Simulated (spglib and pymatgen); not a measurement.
**OsRu in P-6m2**

```cif
data_OsRu
_chemical_formula_sum 'Ru1 Os1'
_space_group_name_H-M_alt 'P-6m2'
_space_group_IT_number 187
_space_group_name_Hall 'P -6 2'
_cell_length_a 2.72701
_cell_length_b 2.72701
_cell_length_c 4.30032
_cell_angle_alpha 90.000
_cell_angle_beta 90.000
_cell_angle_gamma 120.000
loop_
_atom_site_label
_atom_site_type_symbol
_atom_site_symmetry_multiplicity
_atom_site_Wyckoff_symbol
_atom_site_fract_x
_atom_site_fract_y
_atom_site_fract_z
_atom_site_occupancy
Ru1 Ru 1 a 0.00000 0.00000 0.00000 1
Os1 Os 1 d 0.33333 0.66667 0.50000 1
```

How many optical modes are there at Γ, of which symmetry, and which show in IR and Raman spectra?

Point group -6m2, 2 atoms in the primitive cell, 6 modes. Γ = 2E' + 2A2''. Acoustic: E' + A2''. IR active: E' + A2''. Raman active: E'. Silent: none. (Labels as in phonopy's character tables, standard setting.)

Which tensor components does the point group allow?


* **Point group**: -6m2
* **Centre of inversion**: no
* **Chiral (Sohncke) group**: no
* **Spontaneous polarisation**: forbidden
* **Dielectric tensor**: 2 independent; non-zero ε11, ε22, ε33
* **Piezoelectric tensor**: 1 independent; non-zero d16, d21, d22
* **Elastic tensor**: 5 independent; non-zero C11, C12, C13, C22, C23, C33, C44, C55, C66

(Cartesian frame: a along x, b in the xy plane; Voigt indices.)

Structure: Materials Project mp-1220023, relaxed with DFT. (spglib and pymatgen; tolerance 0.01 Å.)
